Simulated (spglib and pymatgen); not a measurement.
Tb(SiRh)2: a form to analyse

A powder of Tb(SiRh)₂ is tetragonal.

Simulated powder pattern, Cu Kα, λ = 1.54184 Å (kinematic, ideal powder, no thermal factors, no anomalous dispersion; the 18 strongest lines at most, above 1 %, up to 2θ = 90°):

| 2θ (°) | I/Imax (%) |
|---|---|
| 17.81 | 3.5 |
| 23.75 | 28 |
| 34.97 | 31 |
| 36.07 | 18 |
| 36.23 | 100 |
| 44.83 | 36 |
| 48.48 | 3.5 |
| 51.11 | 11 |
| 51.35 | 7.5 |
| 58.08 | 14 |
| 58.83 | 17 |
| 64.95 | 17 |
| 65.26 | 11 |
| 70.30 | 8.4 |
| 76.23 | 3.2 |
| 76.51 | 3.6 |
| 76.89 | 7.6 |
| 76.99 | 21 |

### Question
Index the lines and give the lattice centring and cell parameters.

### Answer
Centring I, a = b = 4.044 Å, c = 9.961 Å, α = β = γ = 90.00°. Lines: 17.81° (002), 23.75° (101), 34.97° (103), 36.07° (004), 36.23° (112), 44.83° (200), 48.48° (114), 51.11° (105), 51.35° (211), 58.08° (213), 58.83° (204), 64.95° (116), 65.26° (220), 70.30° (215), 76.23° (303), 76.51° (008), 76.89° (224), 76.99° (312). The structure behind the pattern has space group I4/mmm (No. 139); the lines alone need not fix it.

Structure: Materials Project mp-3097, relaxed with DFT. (spglib and pymatgen; tolerance 0.01 Å.)
